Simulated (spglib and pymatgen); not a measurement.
Space group C2/m (No. 12); a = 9.762 Å, b = 5.096 Å, c = 6.773 Å, α = γ = 90.00°, β = 125.60°

| atom | site | symmetry | x | y | z |
|---|---|---|---|---|---|
| Pr | 4i | m | 0.2748 | 0.0000 | 0.3518 |
| Ni | 8j | 1 | 0.4240 | 0.2469 | 0.1272 |
| Ni | 2c | 2/m | 0.5000 | 0.5000 | 0.5000 |
| B | 4i | m | 0.2792 | 0.5000 | 0.1593 |
| B | 4i | m | 0.0986 | 0.5000 | 0.1381 |

Task: Which lines does a powder of this crystal give with Cu Kα1 radiation (λ = 1.54056 Å)?

Result: Simulated powder pattern, Cu Kα1, λ = 1.54056 Å (kinematic, ideal powder, no thermal factors, no anomalous dispersion; the 30 strongest lines at most, above 1 %, up to 2θ = 90°):

```csv
2θ (°),d (Å),I/Imax (%),hkl
21.88,4.058,51,(-1 1 1)
30.15,2.962,68,(111)
32.63,2.742,38,(-1 1 2)
32.81,2.727,100,(-3 1 1)
34.68,2.584,62,(201)
35.12,2.553,54,(-3 1 2)
37.35,2.406,45,(-4 0 2)
38.19,2.354,24,(-4 0 1)
38.30,2.348,20,(310)
38.91,2.312,85,(021)
40.34,2.234,83,(-2 0 3)
42.11,2.144,56,(220)
44.30,2.043,49,(112)
44.62,2.029,75,(-2 2 2)
52.96,1.727,11,(-5 1 1)
57.11,1.611,17,(-4 2 3)
58.95,1.566,22,(420)
60.69,1.525,15,(-5 1 4)
61.65,1.503,17,(-3 3 1)
61.81,1.500,10,(-6 0 1)
62.28,1.489,17,(023)
68.04,1.377,9.9,(004)
68.36,1.371,14,(-2 2 4)
68.78,1.364,14,(-6 2 2)
69.15,1.357,17,(-6 2 3)
69.49,1.351,20,(421)
69.50,1.351,13,(132)
74.41,1.274,15,(040)
80.22,1.196,13,(-4 2 5)
88.22,1.107,16,(-2 4 3)
```

Coordinates from mp-1102902 of the Materials Project (computed, not measured). Analysis: spglib and pymatgen, 0.01 Å.
